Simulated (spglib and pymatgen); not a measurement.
**Ga$_{2}$FeNi$_{9}$ in P4/mmm**

Space group P4/mmm (No. 123); a = 3.5490 Å, b = 3.5490 Å, c = 10.6169 Å, α = 90.00°, β = 90.00°, γ = 90.00°

| atom | site | symmetry | x | y | z |
|---|---|---|---|---|---|
| Ga | 2g | 4mm | 0.0000 | 0.0000 | 0.3328 |
| Fe | 1a | 4/mmm | 0.0000 | 0.0000 | 0.0000 |
| Ni | 1c | 4/mmm | 0.5000 | 0.5000 | 0.0000 |
| Ni | 2h | 4mm | 0.5000 | 0.5000 | 0.3302 |
| Ni | 4i | 2mm. | 0.0000 | 0.5000 | 0.1592 |
| Ni | 2e | mmm. | 0.0000 | 0.5000 | 0.5000 |

Task: Expand the sites to the full conventional cell.

Result: 12 atoms, in fractional coordinates:

```json
[
 {"atom": "Ga", "x": "0.0000", "y": "0.0000", "z": "0.3328"},
 {"atom": "Ga", "x": "0.0000", "y": "0.0000", "z": "0.6672"},
 {"atom": "Fe", "x": "0.0000", "y": "0.0000", "z": "0.0000"},
 {"atom": "Ni", "x": "0.5000", "y": "0.5000", "z": "0.0000"},
 {"atom": "Ni", "x": "0.5000", "y": "0.5000", "z": "0.3302"},
 {"atom": "Ni", "x": "0.5000", "y": "0.5000", "z": "0.6698"},
 {"atom": "Ni", "x": "0.0000", "y": "0.5000", "z": "0.1592"},
 {"atom": "Ni", "x": "0.0000", "y": "0.5000", "z": "0.8408"},
 {"atom": "Ni", "x": "0.5000", "y": "0.0000", "z": "0.1592"},
 {"atom": "Ni", "x": "0.5000", "y": "0.0000", "z": "0.8408"},
 {"atom": "Ni", "x": "0.0000", "y": "0.5000", "z": "0.5000"},
 {"atom": "Ni", "x": "0.5000", "y": "0.0000", "z": "0.5000"}
]
```

Structure: Materials Project mp-1225169, relaxed with DFT. By spglib and pymatgen, symprec 0.01 Å.
